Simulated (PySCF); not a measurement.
Gas-phase reaction: 2 CH3CCl3 = 3 CH2Cl2 + C

Method: PySCF energies plus ideal-gas RRHO corrections (1 bar). † marks an energy on the PBE0/def2-TZVP geometry and frequencies; other levels use their own. 6-31G* has spherical d functions here. Open shells (unrestricted): C (multiplicity 3, electronic degeneracy 9); the rest are closed-shell singlets. Spin-orbit splitting is ignored; it lowers the true energy and changes the entropy of C. B3LYP is the form with VWN-RPA correlation. The harmonic model lacks anharmonicity and excited electronic states, which grow with temperature; levels with a mode under 35 cm⁻¹ are left out. Internal rotation in CH3CCl3 is treated as a harmonic vibration of one conformer, which makes the entropy rough.

ΔH° and ΔS° at 298 K: B3LYP/6-31G* 682 kJ, 330 J/K; BLYP/def2-TZVP† 665 kJ, 329 J/K; HF/def2-TZVP† 464 kJ, 329 J/K.

Task: With the heat capacities included, give log10 K (1 bar) at 600, 800, 1000, 1800, 2500 K from B3LYP/6-31G*, BLYP/def2-TZVP†, HF/def2-TZVP†.

Result: 
| T (K) | B3LYP/6-31G* | BLYP/def2-TZVP† | HF/def2-TZVP† |
|---|---|---|---|
| 600 | -42.3 | -40.8 | -23.3 |
| 800 | -27.5 | -26.5 | -13.3 |
| 1000 | -18.8 | -17.9 | -7.4 |
| 1800 | -3.3 | -2.9 | 3.0 |
| 2500 | 1.9 | 2.3 | 6.5 |
